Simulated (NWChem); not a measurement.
```csv
,SMILES,formula,geometry optimised at
A,C=C[SiH](F)Cl,C2H4ClFSi,PBE0/def2-SVP
B,F[SiH2]/C=C\Cl,C2H4ClFSi,PBE0/def2-SVP
C,[Cl][Au],AuCl,PBE0/def2-SVP
D,C=C(Cl)[SiH2]F,C2H4ClFSi,PBE0/def2-SVP
```

Rank by dipole moment, lowest first, as NWChem gives it at TPSSh/def2-TZVP; def2 core potentials past Kr. Flexible species stand in one conformer each, which need not be the lowest.

D (0.47 D), B (1.60 D), A (2.41 D), C (3.76 D)
